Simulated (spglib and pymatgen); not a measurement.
```
CELL_PARAMETERS angstrom
      3.12826    -5.41446     0.00000
      3.12826     5.41446     0.00000
     -2.01433     0.00000     6.87405
ATOMIC_POSITIONS crystal
  Cr 0.66710 0.33290 0.00000
  Cu 0.32963 0.67037 0.00000
  P  0.05256 0.05158 0.16138
  P  0.94842 0.94744 0.83862
  Se 0.43089 0.09225 0.23831
  Se 0.90775 0.56911 0.76169
  Se 0.06113 0.41383 0.23856
  Se 0.58617 0.93887 0.76144
  Se 0.73853 0.72219 0.23807
  Se 0.27781 0.26147 0.76193
```

**Question.** Give the reciprocal lattice vectors (with 2π) and the volume of the Brillouin zone.

**Answer.** rows in 1/Å:
```
 1.0043  -0.5802   0.2943
 1.0043   0.5802   0.2943
 0.0000   0.0000   0.9140
```

Zone volume 1.065 Å⁻³.

**Question.** How many irreducible k-points remain of a Γ-centred 8×8×7 mesh, with time reversal?

**Answer.** 129 of 448.

Coordinates from mp-1226296 of the Materials Project (computed, not measured). Worked out with spglib and pymatgen to 0.01 Å.
